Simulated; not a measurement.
C₂H₂, singlet, geometry from GFN2-xTB; the program with PBE/pcseg-1.

Input for the program:
Input for the program:
```yaml
crystal:
  periodic: [false, false, false]
  atoms:
    - {symbol: C, position_ang: [-0.42358987, 0.04211197, 0.18653528]}
    - {symbol: C, position_ang: [0.74588654, -0.07415368, -0.32846431]}
    - {symbol: H, position_ang: [-0.65829888, 0.73527653, 0.98225098]}
    - {symbol: H, position_ang: [-1.27548111, -0.54302623, -0.13067682]}
basis:
  gaussian:
    orbitals: pcseg-1.json
hamiltonian:
  xc: pbe
scf: {lower_state_search: light}
```
The basis file holds pcseg-1 in the JSON format of the Basis Set Exchange.

Output, abridged:

```
Functional definition: PBE
438 factors; their error is unknown
mean field evaluation 1: about -2093.8575 eV, gradient 4.5e1 eV
mean field evaluation 2: about -2088.7443 eV, gradient 6.0e1 eV
mean field evaluation 4: about -2098.9700 eV, gradient 2.8e0 eV
mean field evaluation 8: about -2098.9607 eV, gradient 5.1e-2 eV
mean field -2098.96070202 eV, -77.1353830727 hartree, gradient 6.0e-5 eV, S^2 0.000000; 0 other end points of the search recorded, 0 dependent functions left out
reference -2098.96072401 eV, -77.1353838806 hartree; 7, 7 occupied and 31, 31 virtual orbitals, 438 factors
Total energy: -2098.96072401 eV, -77.1353838806 hartree
```
